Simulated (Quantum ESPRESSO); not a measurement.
**Cs₂LiGaF₆ (P-3m1) under strain**

```yaml
crystal:
  lattice:
    - [6.36088, 0.00000, 0.00000]
    - [-3.18044, 5.50868, 0.00000]
    - [0.00000, 0.00000, 5.17960]
  atoms:
    - { symbol: Cs, position: [0.66667, 0.33333, 0.73287] }
    - { symbol: Cs, position: [0.33333, 0.66667, 0.26713] }
    - { symbol: Li, position: [0.00000, 0.00000, 0.50000] }
    - { symbol: Ga, position: [0.00000, 0.00000, 0.00000] }
    - { symbol: F, position: [0.27615, 0.13808, 0.22985] }
    - { symbol: F, position: [0.72385, 0.86192, 0.77015] }
    - { symbol: F, position: [0.86192, 0.13808, 0.22985] }
    - { symbol: F, position: [0.13808, 0.86192, 0.77015] }
    - { symbol: F, position: [0.86192, 0.72385, 0.22985] }
    - { symbol: F, position: [0.13808, 0.27615, 0.77015] }
```
The cell was made here from a computed Materials Project entry: atoms relaxed in the unchanged cell (PBE without dispersion, pw.x of a modified build of Quantum ESPRESSO, symmetry kept). The parent is Cs2LiGaF6 in P-3m1; whether this form has been observed was not checked. Stability against distortions was not tested.

The last row's change in full: strained by +2 % along the unique axis and by -1 % across it, atoms relaxed (PBE, pw.x of Quantum ESPRESSO); the other rows go along the same path.

Method: field gradients by a PBE PAW density (pw.x of Quantum ESPRESSO, JTH datasets) with the all-electron reconstruction of Petrilli and co-workers, 22.5 Ha, k-mesh 4×4×5 through Γ. Values are those of the named site's first atom. Cores are frozen. Against all-electron runs on small test molecules, this scheme's |Vzz| missed by +6 % on Li, −8 % on Ga, −6 to +4 % (−29 % in KF) on F. Cs had no test against all-electron runs. Spin–orbit coupling is left out, a limit on Cs.

Unchanged cell: Vzz Cs (a.u.) = 0.389, Vzz Li (a.u.) = 0.004, Vzz Ga (a.u.) = -0.229, Vzz F (a.u.) = 0.891.

Question: How do these values move along the path (axial strain (%): -2, +2)?

Answer: 
| axial strain (%) | Vzz Cs (a.u.) | Vzz Li (a.u.) | Vzz Ga (a.u.) | Vzz F (a.u.) |
|---|---|---|---|---|
| -2 | 0.335 | 0.009 | -0.202 | 0.897 |
| 0 | 0.389 | 0.004 | -0.229 | 0.891 |
| +2 | 0.460 | 0.000 | -0.250 | 0.888 |

As single numbers, gradients under 0.02 a.u. lie near what cutoff and mesh leave (some 0.003 a.u. in our sweeps); these rows share cutoff and mesh counts, so their differences are steadier.
